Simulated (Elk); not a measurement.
Input and output of a self-consistent single point for RbCl (I4mm, 2 atoms in the cell) (Elk).

Method: PBE, all-electron FP-LAPW, Elk's shipped species files, LAPW+lo basis run with Elk.

```xyz
2
Lattice="0.0000 3.2736 3.2736 3.2736 0.0000 3.2736 3.2736 3.2736 0.0000" Properties=species:S:1:pos:R:3 pbc="T T T"
Rb     0.0000     0.0000     0.0500
Cl     3.2736     3.2736     3.2736
```

Reference input (self-consistent single point, DFT, PBE, all-electron FP-LAPW, Elk's shipped species files, LAPW+lo basis): xctype = 20; rgkmax = 7.5; stype = 3; swidth = 0.000367493 Ha; ngridk = 3 3 3; gmaxvr = 16 1/bohr; nxoapwlo = 1. This run's input differs from it in these lines:

```diff
@@ -14,2 +14,5 @@
   1
+
+rmtscf
+  0.95
```

Log, with long lists cut:

```
│ Self-consistent loop started │
│ Loop number : 1 │
 total energy                :     -3448.79389756
│ Loop number : 2 │
 total energy                :     -3448.74516572
RMS change in Kohn-Sham potential (target) :   0.3174100481     (  0.1000000000E-05)
Absolute change in total energy (target)   :   0.4873183985E-01 (  0.1000000000E-03)
│ Loop number : 3 │
 total energy                :     -3448.12375113
RMS change in Kohn-Sham potential (target) :   0.2805151020     (  0.1000000000E-05)
Absolute change in total energy (target)   :   0.6335975493     (  0.1000000000E-03)
│ Loop number : 4 │
   [... lines left out ...]
Absolute change in total energy (target)   :   0.5265713553E-03 (  0.1000000000E-03)
│ Loop number : 13 │
 total energy                :     -3443.23477325
RMS change in Kohn-Sham potential (target) :   0.5835064661E-06 (  0.1000000000E-05)
Absolute change in total energy (target)   :   0.1277153124E-03 (  0.1000000000E-03)
│ Loop number : 14 │
 total energy                :     -3443.23475488
RMS change in Kohn-Sham potential (target) :   0.1317947890E-06 (  0.1000000000E-05)
Absolute change in total energy (target)   :   0.5029911927E-04 (  0.1000000000E-03)
Convergence targets achieved

│ Loop number : 15 │

Energies :
 Fermi                       :     0.713519418316E-02
 total energy                :     -3443.23474981

Density of states at Fermi energy :   0.2720841591E-06
 (states/Hartree/unit cell)

Estimated indirect band gap :   0.1841288116
 from k-point      1 to k-point      1
Estimated direct band gap   :   0.1841288116
 at k-point      1

Charges :
 core                        :    38.00000000
 valence                     :    16.00000000
 interstitial                :    3.440608335
 muffin-tins (core leakage)
  species :    1 (Rb)
   atom    1                 :    35.20686690     (  0.1910337067E-03)
  species :    2 (Cl)
   atom    1                 :    15.35252476     (  0.3478230177E-04)
 total in muffin-tins        :    50.55939167
 total calculated charge     :    53.99900716
 total charge                :    54.00000000
 error                       :   0.9928439752E-03

│ Self-consistent loop stopped │
```

The run converged in 15 iterations. The count includes the last loop, which Elk runs after its targets are met. Against the reference run the free energy rises by 15.9 meV/atom and the gap on the mesh moves little (5.018 to 5.010 eV).

The starting cell has typed, rounded lattice constants, without a prior relaxation at this level. Its lattice was rescaled by up to half a per cent. One atom was moved a little off its site on purpose. Values depend on the basis (sphere radii, cutoffs, local orbitals), which need not be converged.
